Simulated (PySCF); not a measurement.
Gas-phase reaction: trisilylamine + N2 + 6 F2 → 3 SiF4.NH3

Method: PySCF energies plus ideal-gas RRHO corrections (1 bar). † marks an energy on the PBE0/def2-TZVP geometry and frequencies; other levels use their own. MP2 and CCSD(T) freeze the core. 6-31G* has spherical d functions here. All species are closed-shell singlets. B3LYP is the form with VWN-RPA correlation. Adducts (SiF4.NH3) have no counterpoise correction, and HF, PBE, BLYP, B3LYP and PBE0 lack dispersion. SiF4.NH3: computed as isolated molecules; such fragments, hydroxides, amides, oligomers or adducts are transient or little studied in the gas. MP2 isn't extrapolated to the basis-set limit. CCSD(T) isn't extrapolated to the basis-set limit.

```
level               ΔH°(298 K), kJ
------------------  --------------
B3LYP/6-31G*                     ?
BLYP/def2-TZVP†              -4568
CCSD(T)/def2-SVP†            -4641
HF/def2-TZVP†                -5118
MP2/def2-TZVPP†                  ?
PBE0/def2-SVP†               -4731
r2SCAN/def2-TZVP†            -4922
LDA/def2-TZVP†                   ?
ωB97M-V/def2-TZVP†               ?
ωB97X-V/def2-TZVP†           -4854
```

Some entries are withheld; supply them.


- B3LYP/6-31G*, ΔH°(298 K), kJ: -4662
- MP2/def2-TZVPP†, ΔH°(298 K), kJ: -5113
- LDA/def2-TZVP†, ΔH°(298 K), kJ: -5029
- ωB97M-V/def2-TZVP†, ΔH°(298 K), kJ: -4910
